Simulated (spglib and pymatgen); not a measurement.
NaCaAlF6 in P321

Space group P321 (No. 150); a = 8.876 Å, b = 8.876 Å, c = 5.040 Å, α = 90.00°, β = 90.00°, γ = 120.00°

| atom | site | symmetry | x | y | z |
|---|---|---|---|---|---|
| Na | 3f | .2. | 0.2879 | 0.2879 | 0.5000 |
| Ca | 3e | .2. | 0.0000 | 0.3719 | 0.0000 |
| Al | 2d | 3.. | 0.3333 | 0.6667 | 0.4987 |
| Al | 1a | 32. | 0.0000 | 0.0000 | 0.0000 |
| F | 6g | 1 | 0.4752 | 0.2246 | 0.2942 |
| F | 6g | 1 | 0.1429 | 0.5913 | 0.2908 |
| F | 6g | 1 | 0.0859 | 0.1941 | 0.2014 |

Problem. Describe the stacking of atomic layers parallel to (001) and the surface mesh of an ideal cut.

Solution. Surface mesh 8.876 Å × 8.876 Å, angle 120.0°, area 68.23 Å². The stacking repeats (up to a lateral shift) every 5.040 Å. Layers (atoms within 0.1 Å grouped), per mesh:

```csv
layer,height (Å),atoms,formal charge,gap to next (Å)
1,0.01,Al2 Na3,+9,1.05
2,1.05,F6,-6,0.46
3,1.51,F3,-3,1.01
4,2.53,Al Ca3,+9,1.01
5,3.54,F3,-3,0.46
6,4.00,F6,-6,1.05
```

With formal charges Na +1, Ca +2, Al +3, F -1: every repeat unit of whole layers carries a dipole, Tasker type III (polar); the ideal cut needs charge compensation.

Structure: Materials Project mp-17944, relaxed with DFT. Analysis: spglib and pymatgen, 0.01 Å.
